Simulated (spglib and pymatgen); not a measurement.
## Ta3Os structure problem

Ta₃Os: cubic, a = 6.4456 Å, b = 6.4456 Å, c = 6.4456 Å, α = 90.00°, β = 90.00°, γ = 90.00°.

**Question.** Compute d for (3 -1 -1) and (323) and their interplanar angle.

**Answer.** d(3 -1 -1) = 1.943 Å, d(323) = 1.374 Å, angle between normals 75.1°; both lie in the zone [-1 -12 9].

**Question.** Compute d for (210) and (-2 1 2) and their interplanar angle.

**Answer.** d(210) = 2.883 Å, d(-2 1 2) = 2.149 Å, angle between normals 116.6°; both lie in the zone [1 -2 2].

**Question.** Give the spacings of the planes (2 0 -1) and (2 1 -1) and the angle between them.

**Answer.** d(2 0 -1) = 2.883 Å, d(2 1 -1) = 2.631 Å, angle between normals 24.1°; both lie in the zone [102].

Structure: Materials Project mp-1187197, relaxed with DFT. By spglib and pymatgen, symprec 0.01 Å.
